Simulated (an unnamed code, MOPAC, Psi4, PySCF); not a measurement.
Molecule: BeF (charge 0, doublet). SMILES: [Be][F]
Geometry: optimised at B3LYP-D3(BJ)/def2-TZVP (unnamed code).

Property: vertical ionisation energy to the singlet, in eV. Terms: 6-311+G** with 5d; open shells spin-unrestricted; six Cartesian d functions in 6-31G* and its kin unless marked 5d; non-relativistic; each state is the SCF solution reached for its charge and spin; spin-orbit terms left out. First-principles rows: single points at B3LYP-D3(BJ) geometries (unnamed code). Semi-empirical rows: differences of heats of formation at the shared geometry for vertical values. The spin state of an ion or metal species was assumed, not searched.

```tsv
level	program	vertical ionisation energy to the singlet (eV)
PM6	MOPAC	8.46
HF/6-311+G**	unnamed code	9.08
PBE/6-31G*	unnamed code	9.03
PBE/6-311+G**	unnamed code	9.20
B3LYP/STO-3G	unnamed code	7.87
B3LYP/6-31G*	unnamed code	9.15
B3LYP/6-311+G**	unnamed code	9.31
M06-2X/6-31G* (5d)	PySCF	8.99
wB97X-D/6-31G*	Psi4	8.83
M06-2X/def2-TZVPD	PySCF	9.17
```

No value to compare with is used here. The 9 habitual levels span 7.87 (B3LYP/STO-3G) to 9.31 eV (B3LYP/6-311+G**); M06-2X/def2-TZVPD gives 9.17.

The levels are drawn from those run, B3LYP/6-31G* more often than the rest, none by its result; runs whose electronic state is in doubt are left out.
